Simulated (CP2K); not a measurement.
Input and output of a self-consistent single point for ZnF2 (P4_2/mnm, 6 atoms in the cell) (CP2K).

Method of the run: PBEsol, GPW, DZVP-MOLOPT-SR-GTH basis, GTH-PBE potentials (GTH_POTENTIALS) (CP2K 2026.2).

```
ZnF2
1.0
    4.70000     0.00000     0.00000
    0.00000     4.70000     0.00000
    0.00000     0.00000     3.13000
Zn F
2 4
Direct
  0.00000   0.00000   0.00000
  0.50000   0.50000   0.50000
  0.30300   0.30300   0.00000
  0.80300   0.19700   0.50000
  0.19700   0.80300   0.50000
  0.69700   0.69700   0.00000
```

Reference input (self-consistent single point, DFT PBE, GPW, DZVP-MOLOPT-SR-GTH basis, GTH-PBE potentials (GTH_POTENTIALS)): CUTOFF = 600 Ry; REL_CUTOFF = 60 Ry; SMEAR/METHOD = FERMI_DIRAC; ELECTRONIC_TEMPERATURE = 116.05 K; KPOINTS/SCHEME = MONKHORST-PACK 5 5 7; XC_FUNCTIONAL = PBE; Zn/BASIS_SET = DZVP-MOLOPT-SR-GTH; Zn/POTENTIAL = GTH-PBE-q12; F/BASIS_SET = DZVP-MOLOPT-SR-GTH; F/POTENTIAL = GTH-PBE-q7; METHOD = GPW; EPS_DEFAULT = 1e-10. This run's input differs from it in these lines:

```diff
@@ -43,3 +43,6 @@
     &XC
-      &XC_FUNCTIONAL PBE
+      &XC_FUNCTIONAL
+        &PBE
+          PARAMETRIZATION PBESOL
+        &END PBE
       &END XC_FUNCTIONAL
```

Output (repeated stretches shortened):

```
 SCF WAVEFUNCTION OPTIMIZATION

  Step     Update method      Time    Convergence         Total energy    Change
     1 NoMix/Diag. 0.30E+00      -     1.84379249      -217.6962885048 -2.18E+02
     2 Broy./Diag. 0.30E+00      -     0.03711931      -212.6703877464  5.03E+00
     3 Broy./Diag. 0.30E+00      -     0.04031313      -215.9775797117 -3.31E+00
     4 Broy./Diag. 0.30E+00      -     0.01570139      -217.7542849909 -1.78E+00
     5 Broy./Diag. 0.30E+00      -     0.01333895      -217.4655151704  2.89E-01
     6 Broy./Diag. 0.30E+00      -     0.00311800      -217.6624740139 -1.97E-01
   [... 6 lines left out ...]
    13 Broy./Diag. 0.30E+00      -     0.00002393      -217.6194965153 -1.50E-04
    14 Broy./Diag. 0.30E+00      -     0.00000896      -217.6195559627 -5.94E-05
    15 Broy./Diag. 0.30E+00      -     0.00000243      -217.6195122787  4.37E-05
    16 Broy./Diag. 0.30E+00      -     0.00000061      -217.6195173343 -5.06E-06
  *** SCF run converged in    16 steps ***

  Overlap energy of the core charge distribution:               0.00000000110293
  Self energy of the core charge distribution:               -416.55031918528852
  Core Hamiltonian energy:                                    123.62110379493855
  Hartree energy:                                             111.54816618435676
  Exchange-correlation energy:                                -36.23846812936906
  Electronic entropic energy:                                  -0.00000000000000
  Fermi energy:                                                 0.12116739553325

  Total energy:                                              -217.61951733425931
  Total energy (extrapolated to T->0):                       -217.61951733425931

                     Mulliken Population Analysis

   [... lines left out ...]

 STRESS| Analytical stress tensor [bar]
 STRESS|                        x                   y                   z
 STRESS|      x        2.04756753838E+04   5.89316032045E-04  -1.27855632009E-04
 STRESS|      y        5.89316032045E-04   2.04756753835E+04  -1.27768239578E-04
 STRESS|      z       -1.27855632009E-04  -1.27768239578E-04   2.56727305335E+04
 STRESS| 1/3 Trace                                             2.22080271003E+04
```

The run converged in 16 iterations. Against the reference run the pressure goes from 7.48 to 2.22 GPa, the largest force goes from 0.246 to 0.201 eV/Å and the gap on the mesh goes from 3.541 to 3.263 eV.

The starting cell has typed, rounded lattice constants, without a prior relaxation at this level. Values carry the incompleteness of an atom-centred basis. The potentials were made for another functional than the one used.
